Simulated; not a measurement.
**Worked example: self-consistent single point of a (001) slab of KF (parent structure as set up here; 4 atoms in the cell) in the unnamed code**

Method: PBE (plane waves, PAW; the unnamed code).

Input:

Input for the unnamed code:
```yaml
# KF
crystal:
  lattice:
    - [4.369490, 0.000000, 0.000000]
    - [-2.184745, 3.784090, 0.000000]
    - [0.000000, 0.000000, 18.567500]
  atoms:
    - { symbol: K, position_ang: [-0.014692, -0.011560, 11.555762] }
    - { symbol: K, position_ang: [0.007566, -0.005672, 8.545878] }
    - { symbol: F, position_ang: [0.031795, 2.527201, 6.989773] }
    - { symbol: F, position_ang: [2.160081, 1.274122, 10.043588] }
basis:
  ecutwfc: 30.9 Ry
kpoints:
  mp_grid:
    grid: [9, 9, 1]
hamiltonian:
  xc: pbe
  pseudopotentials:
    kind: paw
scf:
  occupations:
    method: gaussian
    width: 0.02 Ry
output:
  forces: true
  eigenvalues: true
  stress: true
```

Log, with long lists cut:

```
WARN dft: RAYON_NUM_THREADS=1 ignored (pool sized by the plan → 1); use --threads N
Pseudopotentials: kind: paw
Pseudopotential: K, paw, valence charge 9
Pseudopotential: F, paw, valence charge 7
Crystal: 4 atoms, lattice volume = 307.005 Å³
Basis set: ecut = 420.4159175005146 eV, 6057 PW (Γ), exchange–correlation on 60×60×250 points (8 copies of the dense FFT grid, shifted against one another)
Bands: 20, of which v1, the nominal top of the filled ones, is band 16 counted from 1 (15 counted from 0)
Symmetry: 1 space group operations
Space group: P1 (ITA 1), of the structure as read, at distance tolerance 6.7e-5 Å
k-points: 41 of 81 (time reversal used)
Initial density: superposition of atomic densities (neutral atoms: chi_scale 0, normalization atom), corrected by the library's trained network
Initial wavefunctions: pseudopotential atomic-orbital guess
Eigensolver: davidson
Functional: x = pbe(κ = 0.804, μ = 0.2195149727645171), c = pbe(β = 0.06672455060314922)
SCF iter   1: F=—  HF=-4694.844840 eV  |F-HF|=—  |Δ(HF+E_count)|=         —  Δρ=1.09e-2  dr2=2.44e0  ethr=1.77e-3  ⟨swp⟩=8.8  Hψ=4954  notcnv=0
all-band conjugate gradients solve this SCF's bands
preconditioner: auto → Resta (q_TF=auto, 1.872 Å⁻¹)
SCF iter   2: F=—  HF=-4697.163854 eV  |F-HF|=—  |Δ(HF+E_count)|=    2.32e0  Δρ=9.65e-2  dr2=1.01e2  ethr=1.77e-3  ⟨swp⟩=2.9  Hψ=1884  notcnv=0  recentre
preconditioner: auto → LDOS
SCF iter   3: F=—  HF=-4694.681981 eV  |F-HF|=—  |Δ(HF+E_count)|=    2.48e0  Δρ=9.64e-3  dr2=2.06e0  ethr=1.77e-3  ⟨swp⟩=2.5  Hψ=1868  notcnv=0
SCF iter   4: F=—  HF=-4694.568152 eV  |F-HF|=—  |Δ(HF+E_count)|=   1.14e-1  Δρ=9.53e-3  dr2=1.83e0  ethr=1.77e-3  ⟨swp⟩=1.0  Hψ=1148  notcnv=0
SCF iter   5: F=—  HF=-4694.391564 eV  |F-HF|=—  |Δ(HF+E_count)|=   1.77e-1  Δρ=1.92e-3  dr2=2.88e-1  ethr=1.77e-3  ⟨swp⟩=1.0  Hψ=956  notcnv=0
SCF iter   6: F=—  HF=-4695.025071 eV  |F-HF|=—  |Δ(HF+E_count)|=   6.34e-1  Δρ=4.20e-2  dr2=2.20e1  ethr=9.00e-4  ⟨swp⟩=2.1  Hψ=1402  notcnv=0  recentre
SCF iter   7: F=—  HF=-4694.450654 eV  |F-HF|=—  |Δ(HF+E_count)|=   5.74e-1  Δρ=1.33e-2  dr2=2.48e0  ethr=9.00e-4  ⟨swp⟩=2.0  Hψ=1111  notcnv=0
SCF iter   8: F=—  HF=-4694.373919 eV  |F-HF|=—  |Δ(HF+E_count)|=   7.67e-2  Δρ=4.42e-3  dr2=3.13e-1  ethr=9.00e-4  ⟨swp⟩=1.0  Hψ=940  notcnv=0
SCF iter   9: F=—  HF=-4694.374356 eV  |F-HF|=—  |Δ(HF+E_count)|=   4.37e-4  Δρ=4.85e-3  dr2=3.33e-1  ethr=9.00e-4  ⟨swp⟩=1.0  Hψ=1028  notcnv=0
SCF iter  10: F=—  HF=-4694.362341 eV  |F-HF|=—  |Δ(HF+E_count)|=   1.20e-2  Δρ=9.48e-4  dr2=1.40e-2  ethr=9.00e-4  ⟨swp⟩=1.0  Hψ=820  notcnv=0
SCF iter  11: F=—  HF=-4694.362335 eV  |F-HF|=—  |Δ(HF+E_count)|=   5.60e-6  Δρ=1.02e-3  dr2=1.31e-2  ethr=4.37e-5  ⟨swp⟩=1.0  Hψ=820  notcnv=0
SCF iter  12: F=—  HF=-4694.361919 eV  |F-HF|=—  |Δ(HF+E_count)|=   4.16e-4  Δρ=4.17e-4  dr2=2.28e-3  ethr=4.09e-5  ⟨swp⟩=1.0  Hψ=820  notcnv=0
SCF iter  13: F=—  HF=-4694.361847 eV  |F-HF|=—  |Δ(HF+E_count)|=   7.11e-5  Δρ=1.55e-4  dr2=3.30e-4  ethr=7.14e-6  ⟨swp⟩=1.0  Hψ=820  notcnv=0
SCF iter  14: F=—  HF=-4694.361836 eV  |F-HF|=—  |Δ(HF+E_count)|=   1.17e-5  Δρ=1.54e-5  dr2=3.62e-6  ethr=1.03e-6  ⟨swp⟩=1.0  Hψ=820  notcnv=0
SCF iter  15: F=—  HF=-4694.361861 eV  |F-HF|=—  |Δ(HF+E_count)|=   2.48e-5  Δρ=7.60e-6  dr2=2.89e-7  ethr=1.13e-8  ⟨swp⟩=2.0  Hψ=1377  notcnv=0
SCF iter  16: F=—  HF=-4694.361861 eV  |F-HF|=—  |Δ(HF+E_count)|=   1.06e-7  Δρ=3.79e-6  dr2=1.35e-7  ethr=3.13e-10  ⟨swp⟩=6.9  Hψ=4019  notcnv=0
SCF iter  17: F=-4694.361861 eV  HF=-4694.361861 eV  |F-HF|=3.34e-9  |Δ(HF+E_count)|=   2.28e-8  Δρ=7.48e-7  dr2=5.04e-9  ethr=3.13e-10  ⟨swp⟩=3.6  Hψ=2577  notcnv=0
SCF 1 converged in 17 iterations: F = -4694.361861 eV  dr2 = 5.04e-9
SCF converged after 17 iterations
Free energy (F): -4694.361861 eV
Harris-Foulkes:  -4694.361861 eV  (|F-HF|=3.34e-9)
Internal energy: -4694.234967 eV  (E = F + TS)
E sigma→0 (E₀):  -4694.298414 eV
Entropy (-TS):   -0.126894 eV (-31.723 meV/atom)
Fermi energy:    -2.650712 eV
--- Per-component energies (eV) ---
  E_band       = -477.658008
  E_kinetic    = 915.964710
  E_local      = -10553.573705  (includes V_loc(G=0)·N_el)
  E_nonlocal   = 171.771035
  E_hartree    = 4854.610440
  E_xc         = -429.226133
  E_vxc        = -533.138671  (∫ρ·V_xc dr)
  E_paw        = -1963.169066  (= ΣΔE_a)
  E_vpaw       = -187.909159  (= ΣTr[D̂ρ^β])
  E_aug_tail   = 0.004076  (compensation charges beyond the density's cutoff)
  E_ewald      = 2309.383675
  E_smearing   = -0.126894  (= −TS)
  E_closure    = -0.000000  (closes the sum)
  Σ components = -4694.361861   (vs F -4694.361861, Δ=0.00e0)
--- Forces (eV/Å), atoms counted from 1 ---
  atom   1  K     -0.00475227    -0.00217257    -0.38227115
  atom   2  K      0.00002533     0.00305203    -1.92416794
  atom   3  F     -0.00353962     0.00128436     1.13328574
  atom   4  F      0.00826655    -0.00216393     1.17319608
  max |Σ_I F_I| component: 4.27e-5 eV/Å
--- Stress (GPa, compression-positive) ---
       -1.193847      -0.017448       0.001872
       -0.017448      -1.210494      -0.006147
        0.001872      -0.006147      -0.768565
  P = ⅓ Tr σ = -1.0576 GPa (-10.576 kbar)
  The stress holds the Pulay correction. Without it, at fixed plane waves, as pw.x and ABINIT print it: P = -1.1368 GPa
--- Band table (eV; the first three rows and the last of 41) ---
  k-point 0: bands = ["-34.7697", "-31.4102", "-24.4695", "-21.4364", "-18.3161", "-18.1762", "-18.1709", "-14.9376", "-14.7887", "-14.7807", "-6.2060", "-6.1194", "-6.1093", "-3.1266", "-2.9561", "-2.9178", "-2.9144", "-0.3404", "1.5688", "2.0220"]
  k-point 1: bands = ["-34.7689", "-31.4091", "-24.4701", "-21.4361", "-18.3167", "-18.1810", "-18.1783", "-14.9391", "-14.7953", "-14.7859", "-6.1933", "-6.1360", "-6.1106", "-3.0723", "-2.9431", "-2.9196", "-2.8599", "-0.2040", "1.6150", "2.0684"]
  k-point 2: bands = ["-34.7667", "-31.4066", "-24.4715", "-21.4356", "-18.3182", "-18.2040", "-18.1863", "-14.9428", "-14.8150", "-14.7954", "-6.2013", "-6.1378", "-6.1118", "-3.0246", "-2.9908", "-2.9272", "-2.4990", "0.1709", "1.4605", "1.9027"]
  k-point 40: bands = ["-34.7630", "-31.4022", "-24.4735", "-21.4348", "-18.3193", "-18.2456", "-18.1988", "-14.9492", "-14.8447", "-14.8153", "-6.2541", "-6.1285", "-6.0861", "-3.0628", "-2.9848", "-2.9479", "-1.4358", "0.2678", "1.1282", "1.8476"]
```

The run converged in 17 iterations.

The starting cell was generated: these elements placed on a structure prototype, without a prior relaxation; it need not be a known phase or ordering of this composition. The slab is cut from that crystal, and its faces are unrelaxed. Its atoms were displaced at random. Spin polarisation is off, though cut faces can carry moments; the slab shows no gap. The two faces of this cut differ, and no dipole correction was used. Forces in this geometry exceed 1 eV/Å.
